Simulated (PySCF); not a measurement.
Gas-phase reaction: Ge2H6 + i-Si4H10 = 2 H3SiGeH3 + 2 SiH2

Computed with PySCF and rigid-rotor harmonic-oscillator thermochemistry at 1 bar. † marks an energy on the PBE0/def2-TZVP geometry and frequencies; other levels use their own. CCSD(T) freezes the core. All species are closed-shell singlets. Ge: all electrons, no relativistic terms. CCSD(T) isn't extrapolated to the basis-set limit.

| level | ΔH°(298 K), kJ |
|---|---|
| CCSD(T)/def2-SVP† | 440 |
| HF/def2-TZVP† | ? |
| PBE/def2-TZVP† | 482 |
| PBE0/def2-TZVP | 495 |
| ωB97M-V/def2-TZVP† | ? |

**Question.** Some entries are withheld; supply them.

**Answer.** 
- HF/def2-TZVP†, ΔH°(298 K), kJ: 412
- ωB97M-V/def2-TZVP†, ΔH°(298 K), kJ: 452
